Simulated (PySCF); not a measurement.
Gas-phase reaction: Sn(OH)₂ + 2 O ⇌ SnO₂ + H₂O₂

Computed with PySCF and rigid-rotor harmonic-oscillator thermochemistry at 1 bar. † marks an energy on the PBE0/def2-TZVP geometry and frequencies; other levels use their own. MP2 freezes the core. Open shells (unrestricted): O (multiplicity 3); the rest are closed-shell singlets. Spin-orbit splitting is ignored; it lowers the true energy and changes the entropy of O. Sn: scalar-relativistic def2 core potential, no spin-orbit coupling. Sn(OH)₂, SnO₂: computed as isolated molecules; such fragments, hydroxides, amides, oligomers or adducts are transient or little studied in the gas. MP2 isn't extrapolated to the basis-set limit.

```json
[
 {"level": "BLYP/def2-TZVP†", "ΔH°(298 K), kJ": "…"},
 {"level": "HF/def2-TZVP†", "ΔH°(298 K), kJ": "347"},
 {"level": "M06-2X/def2-TZVP†", "ΔH°(298 K), kJ": "-172"},
 {"level": "MP2/def2-SVP†", "ΔH°(298 K), kJ": "…"},
 {"level": "PBE/def2-TZVP†", "ΔH°(298 K), kJ": "-319"},
 {"level": "PBE0/def2-TZVP", "ΔH°(298 K), kJ": "-190"},
 {"level": "ωB97M-V/def2-TZVP†", "ΔH°(298 K), kJ": "…"}
]
```

Question: Some entries are withheld; supply them.

Answer: 
- BLYP/def2-TZVP†, ΔH°(298 K), kJ: -283
- MP2/def2-SVP†, ΔH°(298 K), kJ: -181
- ωB97M-V/def2-TZVP†, ΔH°(298 K), kJ: -182
